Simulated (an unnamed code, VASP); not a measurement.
## Cross-check of Ti2CO (TiC-TiO rocksalt ordered along 001) between VASP and the unnamed code

Aim: how closely do two programs agree when they are given the same cell, functional and k mesh? The cell is generated by rule, not measured, and may not be a known phase. The cell is taken from a series of runs on this material, whose earlier steps may have relaxed, scaled, displaced or heated it; both programs get it as it stands.

Calculated with the unnamed code; plane waves, with VASP 6.6.1 beside it; PBE.

The structure was built from a prototype and need not be the compound's stable phase.

### Step 1. Set-up

It takes space group P4/mmm (No. 123, tetragonal). Conventional cell: a = 3.040 Å, b = 3.040 Å, c = 4.303 Å, α = 90.00°, β = 90.00°, γ = 90.00°. Ti has 4 C at 2.15 Å and 2 O at 2.15 Å nearest. Ti has 4 O at 2.15 Å and 2 C at 2.15 Å nearest. Nearest to C lie 6 Ti at 2.15 Å. O has 6 Ti at 2.15 Å nearest. Farther neighbours and most contacts between anions are not listed.

Coordinates:

```
Ti C O
1.0
     2.14973    2.14973    0.00000
    -2.14973    2.14973    0.00000
     0.00000    0.00000    4.30319
Ti C O
2 1 1
Direct
  0.00000 0.00000 0.00000
  0.50000 0.50000 0.50000
  0.50000 0.50000 0.00000
  0.00000 0.00000 0.50000
```

### Step 2. VASP: relaxation of cell and atoms, PBE, pair 1

The relaxed volume is the usual yardstick between codes: in a stiff, nearly cubic crystal its relative difference is about their pressure difference at one cell divided by the bulk modulus.

Lines of VASP's logs that name or quote its potential files are left out.

Input file INCAR:

```
SYSTEM = Ti2CO
PREC = Accurate
ENCUT = 600
EDIFF = 1E-07
NELM = 120
ISMEAR = 0
SIGMA = 0.1
LREAL = .FALSE.
ALGO = Normal
GGA = PE
NBANDS = 23
LASPH = .TRUE.
LORBIT = 11
LWAVE = .FALSE.
LCHARG = .FALSE.
ISIF = 3
IBRION = 2
NSW = 80
EDIFFG = -0.005
GGA_COMPAT = .FALSE.
NELMIN = 4
KPAR = 2
```

Input file POSCAR:

```
Ti2CO
1.0
    2.1497260000      2.1497260000      0.0000000000
   -2.1497260000      2.1497260000      0.0000000000
    0.0000000000      0.0000000000      4.3031890000
Ti C O
2 1 1
Direct
    0.0000000000      0.0000000000      0.0000000000
    0.5000000000      0.5000000000      0.4999998838
    0.5000000000      0.5000000000      0.0000000000
    0.0000000000      0.0000000000      0.4999998838
```

Input file KPOINTS:

```
Automatic mesh
0
Gamma
10 10 8
0 0 0
```

PAW data sets: Ti_sv, C and O (PBE family, release 64).

Run with:

```sh
$ mpirun -np 2 vasp_std
```

Numbers of over 12 decimals in the logs are rounded to 6 here.

The log of the run:

```text
[banner, memory and clock lines left out]
running    2 mpi-ranks, on    1 nodes
 distrk:  each k-point on    1 cores,    2 groups
 distr:  one band on    1 cores,    1 groups

 POSCAR found type information on POSCAR TiC O
 POSCAR found :  3 types and       4 ions
 LDA part: xc-table for (Slater+PW92), standard interpolation
 POSCAR, INCAR and KPOINTS ok, starting setup
 FFT: planning ... GRIDC
 FFT: planning ... GRID_SOFT
 FFT: planning ... GRID
 WAVECAR not read
 entering main loop
       N       E                     dE             d eps       ncg     rms          rms(c)
DAV:   1     0.425701674787E+03    0.42570E+03   -0.19031E+04  4830   0.202E+03
DAV:   2     0.100049165160E+02   -0.41570E+03   -0.40120E+03  5019   0.546E+02
DAV:   3    -0.436431436535E+02   -0.53648E+02   -0.52701E+02  7732   0.173E+02
DAV:   4    -0.463774148701E+02   -0.27343E+01   -0.26896E+01  6597   0.360E+01
DAV:   5    -0.464793691815E+02   -0.10195E+00   -0.10191E+00  6545   0.629E+00    0.240E+01
DAV:   6    -0.369951584101E+02    0.94842E+01   -0.70079E+01  6620   0.725E+01    0.790E+00
DAV:   7    -0.368853724555E+02    0.10979E+00   -0.11748E+01  6723   0.272E+01    0.667E+00
DAV:   8    -0.366005168618E+02    0.28486E+00   -0.19976E+00  7019   0.106E+01    0.451E+00
DAV:   9    -0.366129596163E+02   -0.12443E-01   -0.64447E-01  6686   0.756E+00    0.194E+00
DAV:  10    -0.365766503894E+02    0.36309E-01   -0.22407E-01  5946   0.458E+00    0.448E-01
DAV:  11    -0.365781441440E+02   -0.14938E-02   -0.10055E-02  6108   0.870E-01    0.121E-01
DAV:  12    -0.365782624714E+02   -0.11833E-03   -0.61018E-04  6916   0.191E-01    0.379E-02
DAV:  13    -0.365782569689E+02    0.55025E-05   -0.67349E-05  6523   0.771E-02    0.924E-03
DAV:  14    -0.365782535787E+02    0.33902E-05   -0.69596E-06  7051   0.247E-02    0.570E-03
DAV:  15    -0.365782533734E+02    0.20528E-06   -0.15161E-06  6001   0.905E-03    0.333E-03
DAV:  16    -0.365782530834E+02    0.29003E-06   -0.92367E-07  4941   0.589E-03    0.761E-04
DAV:  17    -0.365782530640E+02    0.19440E-07   -0.70116E-08  3200   0.263E-03
   1 F= -.36578253E+02 E0= -.36573060E+02  d E =-.365783E+02
[...]
2 F= -.36578310E+02 E0= -.36573105E+02  d E =-.564362E-04
[...]
3 F= -.36578437E+02 E0= -.36573238E+02  d E =-.183981E-03
 curvature:  -0.27 expect dE=-0.108E-04 dE for cont linesearch -0.852E-08
 trial: gam= 0.05080 g(F)=  0.205E-59 g(S)=  0.392E-04 ort = 0.460E-05 (trialstep = 0.909E+00)
 search vector abs. value=  0.415E-04
 bond charge predicted
       N       E                     dE             d eps       ncg     rms          rms(c)
DAV:   1    -0.365785997902E+02   -0.16279E-03   -0.63080E-03  5346   0.914E-01    0.943E-02
DAV:   2    -0.365784874199E+02    0.11237E-03   -0.53193E-04  6096   0.239E-01    0.424E-02
DAV:   3    -0.365784510383E+02    0.36382E-04   -0.82699E-05  7250   0.648E-02    0.160E-02
DAV:   4    -0.365784473628E+02    0.36756E-05   -0.30952E-05  8146   0.438E-02    0.986E-03
DAV:   5    -0.365784478619E+02   -0.49909E-06   -0.22240E-06  5845   0.163E-02    0.631E-03
DAV:   6    -0.365784484807E+02   -0.61887E-06   -0.16860E-06  6843   0.149E-02    0.482E-03
DAV:   7    -0.365784488673E+02   -0.38654E-06   -0.11403E-06  6880   0.119E-02    0.897E-04
DAV:   8    -0.365784489397E+02   -0.72422E-07   -0.87142E-08  3130   0.251E-03
   4 F= -.36578449E+02 E0= -.36573258E+02  d E =-.118946E-04
 trial-energy change:   -0.000012  1 .order   -0.000012   -0.000036    0.000012
 step:   0.6857(harm=  0.6857)  dis= 0.00000  next Energy=   -36.578451 (dE=-0.135E-04)
 reached required accuracy - stopping structural energy minimisation
```

Hardware: 2 MPI ranks of Intel Xeon Platinum 8559C (Emerald Rapids), shared host.

From OUTCAR (step 2):

```text
ion  position               nearest neighbor table
   1  0.000  0.000  0.000-   3 2.15   3 2.15   3 2.15   3 2.15   4 2.15   4 2.15
   2  0.500  0.500  0.500-   4 2.15   4 2.15   4 2.15   4 2.15   3 2.15   3 2.15
   3  0.500  0.500  0.000-   1 2.15   1 2.15   1 2.15   1 2.15   2 2.15   2 2.15
   4  0.000  0.000  0.500-   2 2.15   2 2.15   2 2.15   2 2.15   1 2.15   1 2.15

  LATTYP: Found a simple tetragonal cell.
 ALAT       =     3.0401716646
 C/A-ratio  =     1.4154427693

 Subroutine GETGRP returns: Found 16 space group operations
 (whereof 16 operations were pure point group operations)

The static configuration has the point symmetry D_4h.

 Found    105 irreducible k-points:

   k-points           NKPTS =    105   k-points in BZ     NKDIM =    105   number of bands    NBANDS=     23

   dimension x,y,z NGX =    24 NGY =   24 NGZ =   36
   dimension x,y,z NGXF=    48 NGYF=   48 NGZF=   72

   ENCUT  =  600.0 eV  44.10 Ry    6.64 a.u.   6.07  6.07  8.59*2*pi/ulx,y,z

   NELECT =      34.0000    total number of electrons

 k-points in reciprocal lattice and weights: Automatic mesh
   0.00000000  0.00000000  0.00000000       0.001
   0.10000000  0.00000000  0.00000000       0.005
   0.20000000  0.00000000  0.00000000       0.005
   0.30000000  0.00000000  0.00000000       0.005
   0.40000000  0.00000000  0.00000000       0.005
   0.50000000  0.00000000  0.00000000       0.003
   0.10000000  0.10000000  0.00000000       0.005
   0.20000000  0.10000000  0.00000000       0.010
   0.30000000  0.10000000  0.00000000       0.010
[...]
0.50000000  0.40000000  0.50000000       0.005
   0.50000000  0.50000000  0.50000000       0.001

 average (electrostatic) potential at core
       1 -70.6429       2 -71.0062       3 -43.6046       4 -67.2251

 E-fermi :  10.9075

 k-point     1 :       0.0000    0.0000    0.0000
  band No.  band energies     occupation
    ...
     16      10.3739      2.00000
     17      10.3739      2.00000
     18      10.4317      2.00000
     19      10.9419      0.62712
     20      10.9419      0.62712
     21      11.5021      0.00000
     22      11.5166      0.00000
     23      12.6014      0.00000

 k-point     2 :       0.1000    0.0000    0.0000
  band No.  band energies     occupation
    ...
     15       8.9818      2.00000
     16       9.9474      2.00000
     17      10.0049      2.00000
     18      10.4453      2.00000
     19      10.6079      1.99998
     20      11.0585      0.03273
     21      12.0149      0.00000
     22      12.1024      0.00000
     23      12.9082      0.00000

 k-point     3 :       0.2000    0.0000    0.0000
  band No.  band energies     occupation
    ...
     15       8.3437      2.00000
     16       8.9369      2.00000
     17       9.9754      2.00000
     18      10.6530      1.99968
     19      10.9353      0.69418
     20      11.4926      0.00000
     21      12.5751      0.00000
     22      12.8932      0.00000
     23      12.9973      0.00000

  Total       -0.0007667     -0.0007667      0.0182893      0.0000000      0.0000000      0.0000000
  in kB       -0.0308344     -0.0308344      0.7355075      0.0000000      0.0000000      0.0000000
  external PRESSURE =       0.2246129 kB  Pullay stress =       0.0000000 kB

  energy-cutoff  :      600.00
  volume of cell :       39.84
      direct lattice vectors                 reciprocal lattice vectors
     2.152285011  2.152285011 -0.000000000     0.232311240  0.232311240  0.000000000
    -2.152285011  2.152285011  0.000000000    -0.232311240  0.232311240 -0.000000000
    -0.000000000  0.000000000  4.300225947     0.000000000  0.000000000  0.232545920

 POSITION                                       TOTAL-FORCE (eV/Angst)
 -----------------------------------------------------------------------------------
     -0.00000      4.30457      4.30023         0.000000     -0.000000      0.000000
     -0.00000      2.15229      2.15011        -0.000000      0.000000      0.000000
     -0.00000      2.15229      4.30023         0.000000      0.000000      0.000000
     -0.00000      4.30457      2.15011        -0.000000      0.000000      0.000000
 -----------------------------------------------------------------------------------
    total drift:                                0.000000     -0.000000      0.001432

  FREE ENERGIE OF THE ION-ELECTRON SYSTEM (eV)
  ---------------------------------------------------
  free  energy   TOTEN  =       -36.5784489397 eV

  energy  without entropy=      -36.5680663926  energy(sigma->0) =      -36.57325767

 reached required accuracy - stopping structural energy minimisation

 total charge
# of ion       s       p       d       tot
------------------------------------------
    1        2.185   6.222   1.976  10.383
    2        2.164   6.180   1.978  10.322
    3        0.885   1.535   0.000   2.420
    4        1.548   3.501   0.000   5.049
--------------------------------------------------
tot          6.783  17.438   3.953  28.174

[... 3 further parts left out ...]
```

### Step 3. The unnamed code: relaxation of cell and atoms, PBE, pair 1

The unnamed code runs on its default PAW (the set named soft_2) files.

The same cell, functional, mesh and smearing now go to the unnamed code, which takes its cutoff from its data sets.

Input file input.yaml:

```yaml
crystal:
  lattice:
    - [2.1497256764, 2.1497256764, 0.0]
    - [-2.1497256764, 2.1497256764, 0.0]
    - [0.0, 0.0, 4.3031889432]
  atoms:
    - { symbol: Ti, position: [0.0, 0.0, 0.0] }
    - { symbol: C, position: [0.5, 0.5, 0.0] }
    - { symbol: Ti, position: [0.5, 0.5, 0.5] }
    - { symbol: O, position: [0.0, 0.0, 0.5] }
kpoints:
  mp_grid: { grid: [10, 10, 8] }
hamiltonian:
  xc: pbe
scf:
  occupations: { method: gaussian, width: 0.1 }
output:
  forces: true
  stress: true
  eigenvalues: true
relax:
  adjacent_minimum: "off"
  f_tol: 0.005
  max_steps: 80
  cell: { stress_tol: 0.05 }
```

Run with:

```sh
$ dft run input.yaml --threads 4 --pin off --max-ram 16384MiB --backend cpu --events-out ev --progress --plain --runs-dir out
```

The log of the run:

```text
Engine: dft, aarch64-unknown-linux-gnu
Pseudopotentials: kind: paw
Pseudopotential: Ti, paw, valence charge 12, recommended cutoff 420 eV (normal), Ti.paw
Pseudopotential: C, paw, valence charge 4, recommended cutoff 420 eV (normal), C.paw
Pseudopotential: O, paw, valence charge 6, recommended cutoff 420 eV (normal), O.paw
Functional definition: PBE
  parameter kappa = 0.804
  parameter beta = 0.066725
  exchange = pbe_x(kappa = kappa, mu = beta*pi^2/3)
  correlation = pbe_c(beta = beta)
Crystal: 4 atoms, lattice volume = 39.773 Å³
Basis set: ecut = 420 eV, 775 PW (Γ), exchange–correlation on 48×48×60 points (8 copies of the dense FFT grid, shifted against one another)
Bands: 21, of which v1, the nominal top of the filled ones, is band 17 counted from 1 (16 counted from 0)
Symmetry: 16 space group operations
Space group: P4/mmm (ITA 123), of the structure as read, at distance tolerance 3.4e-5 Å
k-points: 105 of 800
Non-local potential: Ti, projectors of the file, l = 0: 3, l = 1: 2, l = 2: 3, l = 3: 1
Non-local potential: C, projectors of the file, l = 0: 2, l = 1: 2, l = 2: 1
Non-local potential: O, projectors of the file, l = 0: 2, l = 1: 2, l = 2: 1
PAW form: soft (Blöchl's): semilocal exchange-correlation on the pseudo side does not see the compensation charge
PAW one-centre angular grid: Ti, 590 points (default); XC on 64 Gauss nodes
PAW one-centre angular grid: C, 110 points (default); XC on 64 Gauss nodes
PAW one-centre angular grid: O, 110 points (default); XC on 64 Gauss nodes
Initial density: superposition of atomic densities (neutral atoms: chi_scale 0, normalization atom), corrected by the library's trained network
Initial wavefunctions: pseudopotential atomic-orbital guess
Functional: x = pbe(κ = 0.804, μ = 0.219515), c = pbe(β = 0.066725)
SCF iter   1: F=—  HF=-5821.955573 eV  |F-HF|=—  |Δ(HF+E_count)|=         —  Δρ=6.16e-3  dr2=1.45e-2  ethr=1.77e-3  ⟨swp⟩=4.4  Hψ=9148  notcnv=0
preconditioner: auto → Kerker (q_TF=auto, 2.658 Å⁻¹)  [metal: Δε(μ)=0.012 eV  Ē_g=8.529 eV  σ=0.100 eV  W_gap=0.07  n_scr=14 (ndim 8)  ℏωp=25.0 eV  f_vac=0.000  D(μ)=2.06/eV (n_scr^D=20)]
SCF iter   2: F=—  HF=-5821.952557 eV  |F-HF|=—  |Δ(HF+E_count)|=   3.02e-3  Δρ=2.40e-3  dr2=2.77e-3  ethr=4.28e-5  ⟨swp⟩=1.0  Hψ=3049  notcnv=0
SCF iter   3: F=—  HF=-5821.952154 eV  |F-HF|=—  |Δ(HF+E_count)|=   4.03e-4  Δρ=6.54e-4  dr2=2.81e-4  ethr=8.15e-6  ⟨swp⟩=2.1  Hψ=2811  notcnv=0
SCF iter   4: F=—  HF=-5821.952102 eV  |F-HF|=—  |Δ(HF+E_count)|=   5.16e-5  Δρ=1.74e-4  dr2=1.93e-5  ethr=8.27e-7  ⟨swp⟩=2.0  Hψ=2544  notcnv=0
SCF iter   5: F=—  HF=-5821.951979 eV  |F-HF|=—  |Δ(HF+E_count)|=   1.23e-4  Δρ=4.96e-5  dr2=9.39e-7  ethr=5.68e-8  ⟨swp⟩=2.0  Hψ=3441  notcnv=0
SCF iter   6: F=-5821.951979 eV  HF=-5821.951979 eV  |F-HF|=5.26e-8  |Δ(HF+E_count)|=   9.29e-9  Δρ=1.64e-5  dr2=8.12e-8  ethr=2.94e-10  ⟨swp⟩=5.5  Hψ=8922  notcnv=0
SCF 1 converged in 6 iterations: F = -5821.951979 eV  dr2 = 8.12e-8
  greatest PAW one-centre occupation: 0.999 electrons in one spin orbital (limit 2), on the Ti atom at site 0 (counted from 0), in its partial waves of l = 0
relax step   1: F+E_penalty+E_count = -5821.95197934 eV  Δ(F+E_penalty+E_count) = +0.000e0 eV  max|allowed force component| = 9.861e-31 eV/Å  Δτ_max = 0.0000 Å  P = +0.155 GPa  Ω = 39.773 Å³  (6 SCF iters, dr2 threshold 1.00e-7 eV, accepted)
[...]
relax step   2: F+E_penalty+E_count = -5821.95200347 eV  Δ(F+E_penalty+E_count) = -2.412e-5 eV  max|allowed force component| = 2.343e-28 eV/Å  Δτ_max = 0.0000 Å  P = +0.031 GPa  Ω = 39.793 Å³  energy of the carried Pulay correction = -5.726e-5 eV  (6 SCF iters, dr2 threshold 3.74e-7 eV, accepted)
[...]
relax step   3: F+E_penalty+E_count = -5821.95202463 eV  Δ(F+E_penalty+E_count) = -2.116e-5 eV  max|allowed force component| = 9.171e-30 eV/Å  Δτ_max = 0.0000 Å  P = +0.020 GPa  Ω = 39.795 Å³  energy of the carried Pulay correction = -6.195e-5 eV  (6 SCF iters, dr2 threshold 1.10e-7 eV, accepted)
[...]
relax step   4: F+E_penalty+E_count = -5821.95208335 eV  Δ(F+E_penalty+E_count) = -5.873e-5 eV  max|allowed force component| = 9.466e-30 eV/Å  Δτ_max = 0.0000 Å  P = +0.023 GPa  Ω = 39.795 Å³  stress off target by 3.03e-2 GPa  SCF on the basis re-selected at this cell (its energy is not comparable with the rows above)  (8 SCF iters)
basis re-selected at this cell: Δ(F+E_penalty+E_count) = -5.873e-5 eV, ΔP = +0.003 GPa vs the last step (what re-selecting the basis moved, of the pressure what is left beyond the Pulay correction that the steps carried, after the strain that the cell walked since its last selection, with what the two solves' SCF thresholds leave and, on support functions, any second-order correction that the steps lacked; it is no m [...]
SCF converged after 8 iterations
Free energy (F): -5821.952083 eV
Harris-Foulkes:  -5821.952083 eV  (|F-HF|=9.09e-13)
Internal energy: -5821.941756 eV  (E = F + TS)
E sigma→0 (E₀):  -5821.946920 eV
Entropy (-TS):   -0.010328 eV (-2.582 meV/atom)
Fermi energy:    16.383459 eV
--- Per-component energies (eV) ---
  E_band       = -212.124350
  E_kinetic    = 814.273485
  E_local      = -1697.320938  (includes V_loc(G=0)·N_el)
  E_nonlocal   = 88.162789
  E_hartree    = 683.814473
  E_xc         = -320.398684
  E_vxc        = -402.672926  (∫ρ·V_xc dr)
  E_paw        = -2351.310571  (= ΣΔE_a)
  E_vpaw       = -382.198395  (= ΣTr[D̂ρ^β])
  E_aug_tail   = 0.002689  (compensation charges beyond the density's cutoff)
  E_ewald      = -3039.164998
  E_smearing   = -0.010328  (= −TS)
  E_closure    = 0.000000  (closes the sum)
  Σ components = -5821.952083   (vs F -5821.952083, Δ=0.00e0)
--- Forces (eV/Å), atoms counted from 1 ---
  atom   1  Ti     0.00000000    -0.00000000     0.00000000
  atom   2  C     -0.00000000     0.00000000     0.00000000
  atom   3  Ti     0.00000000    -0.00000000     0.00000000
  atom   4  O      0.00000000    -0.00000000     0.00000000
  max |Σ_I F_I| component: 1.26e-29 eV/Å
--- Stress (GPa, compression-positive) ---
        0.019659       0.000000       0.000000
       -0.000000       0.019659       0.000000
        0.000000       0.000000       0.030329
  P = ⅓ Tr σ = 0.0232 GPa (0.232 kbar)
--- Band table (eV; the first three rows and the last of 105) ---
  k-point 0: bands = [... 13 lower, 13.4839, 14.7988, 15.8498, 15.8498, 15.9044, 16.4095, 16.4095, 16.9867]
  k-point 1: bands = [... 13 lower, 13.5547, 14.0517, 15.5784, 15.5784, 15.7907, 16.7465, 16.7465, 17.0196]
  k-point 2: bands = [... 13 lower, 12.8424, 13.7599, 15.2372, 15.2372, 15.4844, 17.1113, 17.2596, 17.2596]
  k-point 104: bands = [... 13 lower, 12.1780, 12.1780, 12.5868, 16.6746, 16.6746, 18.0521, 18.0521, 18.1911]
--- Relaxed structure (3 steps of the walk, 3 accepted, 1 SCFs on fresh bases) ---
  F+E_penalty+E_count = -5821.95208335 eV   max|allowed force component| = 9.466e-30 eV/Å   (the final SCF, on the basis selected at the relaxed cell)
  cell:  # Å, volume = 39.7949 Å³
    - [2.151340, 2.151340, 0.0]
    - [-2.151340, 2.151340, 0.0]
    - [0.0, 0.0, 4.299117]
  atoms:
    - { symbol: Ti, position: [0, 0, 0.0] }
    - { symbol: C, position: [0.5, 0.5, 0.0] }
    - { symbol: Ti, position: [0.5, 0.5, 0.500000] }
    - { symbol: O, position: [0, 0, 0.500000] }
```

The job ended after 6.2 s (4 threads of Arm Neoverse V1, shared host; peak memory 0.41 GiB).

[end of part 1 of 2]

[Lines on the potential files, build, host, timing and source positions are cut from VASP's logs without a mark.]

[Logs are printed without paths, hosts, clocks, repeated set-up lines and the standing remarks that a program may print on its own settings, such as how far it seeks lower states.]

[Hosts, paths, dates, database ids (printed as entryN), source tags and the programs' standing remarks are cut or masked in the printed files.]

[VASP runs that did not converge can be left out without a line of their own.]
